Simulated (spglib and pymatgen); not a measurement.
Simulated powder pattern, Cu Kα, λ = 1.54184 Å (kinematic, ideal powder, no thermal factors, no anomalous dispersion; the 14 strongest lines at most, above 1 %, up to 2θ = 90°):

| 2θ (°) | I/Imax (%) |
|---|---|
| 24.44 | 16 |
| 28.02 | 21 |
| 28.23 | 100 |
| 31.66 | 6.5 |
| 37.52 | 21 |
| 37.73 | 5.9 |
| 43.02 | 22 |
| 47.65 | 6.1 |
| 49.71 | 21 |
| 52.12 | 18 |
| 52.25 | 14 |
| 67.80 | 6.3 |
| 69.92 | 9.3 |
| 74.79 | 7.2 |

**Question.** Pick the candidate that matches the pattern.
(A) TlIn, R-3m, hexagonal axes (No. 166), a = b = 3.4128 Å, c = 16.7263 Å, α = β = 90.00°, γ = 120.00°
(B) Tl2S, R3, hexagonal axes (No. 146), a = b = 12.6154 Å, c = 19.1093 Å, α = β = 90.00°, γ = 120.00°
(C) YbTl, Pm-3m (No. 221), a = b = c = 3.8599 Å, α = β = γ = 90.00°
(D) TlS, I4/mcm (No. 140), a = b = 7.8636 Å, c = 6.9123 Å, α = β = γ = 90.00°

**Answer.** B, Tl2S, R3, hexagonal axes (No. 146), a = b = 12.6154 Å, c = 19.1093 Å, α = β = 90.00°, γ = 120.00°

Other candidates: TlIn, DFT-relaxed, Materials Project mp-1216527; YbTl, DFT-relaxed, Materials Project mp-11576; TlS, DFT-relaxed, Materials Project mp-322.

Coordinates from mp-556516 of the Materials Project (computed, not measured). (spglib and pymatgen; tolerance 0.01 Å.)
